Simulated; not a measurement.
disilene (H$_{4}$Si$_{2}$), singlet, at a GFN2-xTB geometry, atoms displaced at random by about 0.1 Å a coordinate. Base run: HF/aug-cc-pVDZ.

The input:
Input for the program:
```yaml
crystal:
  periodic: [false, false, false]
  atoms:
    - {symbol: Si, position_ang: [-1.26920449, -0.07831070, -0.33909896]}
    - {symbol: Si, position_ang: [0.95102550, 0.01595606, 0.27300481]}
    - {symbol: H, position_ang: [-1.96011568, 1.16129072, 0.03164033]}
    - {symbol: H, position_ang: [-1.96370257, -1.00829096, -0.00469266]}
    - {symbol: H, position_ang: [1.90224803, -1.05775717, -0.00460733]}
    - {symbol: H, position_ang: [1.72739153, 1.13712391, -0.16450616]}
basis:
  gaussian:
    orbitals: aug-cc-pVDZ
hamiltonian:
  xc: hf
relax: {}
```

Each row names what was changed in the base input (with any setting that the change needs).

```csv
change,ΔE vs base (kcal/mol),optimiser steps,core-seconds (rough)
base,0.000,6,20
relax = max_displacement: 0.5,-0.001,6,20
relax = f_tol: 0.05,0.000,6,20
relax = escape_saddle: false,0.000,6,10
relax = f_tol: 0.002,-0.001,7,20
relax = f_tol: 0.1,-0.001,6,20
relax = max_displacement: 0.02,0.000,23,40
```
